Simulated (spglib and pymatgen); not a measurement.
Simulated powder pattern, Cu Kα1, λ = 1.54056 Å (kinematic, ideal powder, no thermal factors, no anomalous dispersion; the 14 strongest lines at most, above 1 %, up to 2θ = 90°):

```
2θ (°)  I/Imax (%)
------  ----------
17.02           64
21.40           45
25.90           57
28.70           75
31.16           85
31.64          100
34.44           34
40.08           21
41.33           48
43.10           20
43.59           27
52.72           26
55.46           26
63.28           24
```

Question: Which structure gives this pattern?
(A) NaCaVO4, Cmcm (No. 63), a = 5.9775 Å, b = 9.4186 Å, c = 7.2049 Å, α = β = γ = 90.00°
(B) Na3VSO3, R3c, hexagonal axes (No. 161), a = b = 8.6648 Å, c = 12.3765 Å, α = β = 90.00°, γ = 120.00°
(C) NaVCdO4, Cmcm (No. 63), a = 6.2166 Å, b = 9.5151 Å, c = 6.8748 Å, α = β = γ = 90.00°
(D) NaV(OF)2, P2₁ (No. 4), a = 6.5629 Å, b = 3.5755 Å, c = 7.3216 Å, α = γ = 90.00°, β = 110.05°

Answer: C, NaVCdO4, Cmcm (No. 63), a = 6.2166 Å, b = 9.5151 Å, c = 6.8748 Å, α = β = γ = 90.00°

Other candidates: NaV(OF)2, DFT-relaxed, Materials Project mp-18953; Na3VSO3, DFT-relaxed, Materials Project mp-559500; NaCaVO4, DFT-relaxed, Materials Project mp-19302.

The structure is the DFT-relaxed one (GGA, GGA+U or r2SCAN) of Materials Project entry mp-560259. By spglib and pymatgen, symprec 0.01 Å.
